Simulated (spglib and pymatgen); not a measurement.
**ZrHg3 in Pm-3m**

Space group Pm-3m (No. 221); a = 4.4177 Å, b = 4.4177 Å, c = 4.4177 Å, α = 90.00°, β = 90.00°, γ = 90.00°

```json
[
 {"atom": "Zr", "site": "1a", "symmetry": "m-3m", "x": "0.0000", "y": "0.0000", "z": "0.0000"},
 {"atom": "Hg", "site": "3c", "symmetry": "4/mm.m", "x": "0.0000", "y": "0.5000", "z": "0.5000"}
]
```

**Question.** What layers does a cut along (111) meet, and what is the surface unit cell?

**Answer.** Surface mesh 6.248 Å × 6.248 Å, angle 120.0°, area 33.80 Å². The stacking repeats (up to a lateral shift) every 2.551 Å. Layers (atoms within 0.1 Å grouped), per mesh:

| layer | height (Å) | atoms | gap to next (Å) |
|---|---|---|---|
| 1 | 0.00 | Zr Hg3 | 2.55 |

The structure is the DFT-relaxed one (GGA, GGA+U or r2SCAN) of Materials Project entry mp-1608. (spglib and pymatgen; tolerance 0.01 Å.)
